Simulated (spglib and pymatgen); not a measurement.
Space group R3m, hexagonal axes (No. 160); a = b = 4.410 Å, c = 55.205 Å, α = β = 90.00°, γ = 120.00°

```csv
atom,site,symmetry,x,y,z
Sn,3a,3m,0.0000,0.0000,0.6076
Sn,3a,3m,0.0000,0.0000,0.2040
Sn,3a,3m,0.0000,0.0000,0.8011
Sn,3a,3m,0.0000,0.0000,0.3983
Ge,3a,3m,0.0000,0.0000,0.9991
Te,3a,3m,0.0000,0.0000,0.9018
Te,3a,3m,0.0000,0.0000,0.4989
Te,3a,3m,0.0000,0.0000,0.0962
Te,3a,3m,0.0000,0.0000,0.6926
Se,3a,3m,0.0000,0.0000,0.3007
```

List all atoms of the conventional cell.

30 atoms, in fractional coordinates:

```
atom       x       y       z
----  ------  ------  ------
Sn    0.0000  0.0000  0.6076
Sn    0.3333  0.6667  0.2743
Sn    0.6667  0.3333  0.9409
Sn    0.0000  0.0000  0.2040
Sn    0.3333  0.6667  0.8707
Sn    0.6667  0.3333  0.5373
Sn    0.0000  0.0000  0.8011
Sn    0.3333  0.6667  0.4678
Sn    0.6667  0.3333  0.1344
Sn    0.0000  0.0000  0.3983
Sn    0.3333  0.6667  0.0650
Sn    0.6667  0.3333  0.7316
Ge    0.0000  0.0000  0.9991
Ge    0.3333  0.6667  0.6658
Ge    0.6667  0.3333  0.3324
Te    0.0000  0.0000  0.9018
Te    0.3333  0.6667  0.5685
Te    0.6667  0.3333  0.2351
Te    0.0000  0.0000  0.4989
Te    0.3333  0.6667  0.1656
Te    0.6667  0.3333  0.8322
Te    0.0000  0.0000  0.0962
Te    0.3333  0.6667  0.7629
Te    0.6667  0.3333  0.4295
Te    0.0000  0.0000  0.6926
Te    0.3333  0.6667  0.3593
Te    0.6667  0.3333  0.0259
Se    0.0000  0.0000  0.3007
Se    0.3333  0.6667  0.9674
Se    0.6667  0.3333  0.6340
```

Coordinates from mp-1219030 of the Materials Project (computed, not measured). (spglib and pymatgen; tolerance 0.01 Å.)
